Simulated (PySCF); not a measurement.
FH5O2Si2, SMILES O[Si@@H](F)O[SiH3]. Atoms are numbered in the order given.

```xyz
10

O      1.8270    -0.1869    -1.4140
Si     0.2867    -0.4725    -0.8838
F      0.2393    -1.7741     0.1081
O     -0.2838     0.8035     0.0078
Si    -1.1558     1.0564     1.4256
H      2.4507     0.1689    -0.7570
H     -0.5420    -0.7484    -2.0813
H     -2.3893     0.1968     1.4493
H     -1.5456     2.5039     1.4578
H     -0.3051     0.7379     2.6233
```
Charge 0, spin multiplicity 1.

The structure is a stationary point at PBE-D3(BJ)/def2-SVP. The structure was generated by enumeration; whether it is a known compound was not checked. One conformer was computed; it need not be the lowest.

Computed with PBE-D3(BJ)/def2-SVP in PySCF.

Frequencies are harmonic and unscaled.

```json
[
 {"mode": "1", "ν (cm⁻¹)": "36", "IR (km/mol)": "0.5", "moving atoms (share of kinetic energy)": "O 53 %, H 28 %, Si 14 %"},
 {"mode": "2", "ν (cm⁻¹)": "65", "IR (km/mol)": "0.1", "moving atoms (share of kinetic energy)": "H 78 %, O 10 %"},
 {"mode": "3", "ν (cm⁻¹)": "70", "IR (km/mol)": "1.7", "moving atoms (share of kinetic energy)": "F 29 %, O 28 %, Si 27 %, H 16 %"},
 {"mode": "4", "ν (cm⁻¹)": "178", "IR (km/mol)": "55.8", "moving atoms (share of kinetic energy)": "H 71 %, O 15 %"},
 {"mode": "5", "ν (cm⁻¹)": "303", "IR (km/mol)": "63.3", "moving atoms (share of kinetic energy)": "O 51 %, F 27 %, H 14 %, Si 9 %"},
 {"mode": "6", "ν (cm⁻¹)": "311", "IR (km/mol)": "37.3", "moving atoms (share of kinetic energy)": "O 41 %, Si 23 %, H 23 %, F 13 %"},
 {"mode": "7", "ν (cm⁻¹)": "376", "IR (km/mol)": "46.7", "moving atoms (share of kinetic energy)": "Si 36 %, O 29 %, F 23 %, H 12 %"},
 {"mode": "8", "ν (cm⁻¹)": "597", "IR (km/mol)": "23.0", "moving atoms (share of kinetic energy)": "Si 51 %, O 25 %, H 21 %"},
 {"mode": "9", "ν (cm⁻¹)": "699", "IR (km/mol)": "53.5", "moving atoms (share of kinetic energy)": "H 84 %, Si 9 %"},
 {"mode": "10", "ν (cm⁻¹)": "714", "IR (km/mol)": "46.7", "moving atoms (share of kinetic energy)": "H 79 %, O 11 %, Si 10 %"},
 {"mode": "11", "ν (cm⁻¹)": "752", "IR (km/mol)": "35.9", "moving atoms (share of kinetic energy)": "H 69 %, O 24 %"},
 {"mode": "12", "ν (cm⁻¹)": "801", "IR (km/mol)": "50.0", "moving atoms (share of kinetic energy)": "H 69 %, F 23 %"},
 {"mode": "13", "ν (cm⁻¹)": "847", "IR (km/mol)": "346.3", "moving atoms (share of kinetic energy)": "H 62 %, Si 21 %, F 10 %"},
 {"mode": "14", "ν (cm⁻¹)": "872", "IR (km/mol)": "101.3", "moving atoms (share of kinetic energy)": "H 58 %, Si 18 %, O 14 %, F 10 %"},
 {"mode": "15", "ν (cm⁻¹)": "913", "IR (km/mol)": "73.2", "moving atoms (share of kinetic energy)": "H 96 %"},
 {"mode": "16", "ν (cm⁻¹)": "917", "IR (km/mol)": "48.3", "moving atoms (share of kinetic energy)": "H 95 %"},
 {"mode": "17", "ν (cm⁻¹)": "951", "IR (km/mol)": "159.9", "moving atoms (share of kinetic energy)": "Si 47 %, O 31 %, H 11 %, F 11 %"},
 {"mode": "18", "ν (cm⁻¹)": "961", "IR (km/mol)": "338.1", "moving atoms (share of kinetic energy)": "H 76 %, Si 17 %"},
 {"mode": "19", "ν (cm⁻¹)": "1057", "IR (km/mol)": "382.5", "moving atoms (share of kinetic energy)": "O 70 %, Si 19 %, H 10 %"},
 {"mode": "20", "ν (cm⁻¹)": "2169", "IR (km/mol)": "72.8", "moving atoms (share of kinetic energy)": "H 98 %"},
 {"mode": "21", "ν (cm⁻¹)": "2174", "IR (km/mol)": "128.8", "moving atoms (share of kinetic energy)": "H 96 %"},
 {"mode": "22", "ν (cm⁻¹)": "2195", "IR (km/mol)": "114.8", "moving atoms (share of kinetic energy)": "H 96 %"},
 {"mode": "23", "ν (cm⁻¹)": "2284", "IR (km/mol)": "95.4", "moving atoms (share of kinetic energy)": "H 97 %"},
 {"mode": "24", "ν (cm⁻¹)": "3768", "IR (km/mol)": "80.9", "moving atoms (share of kinetic energy)": "H 94 %"}
]
```
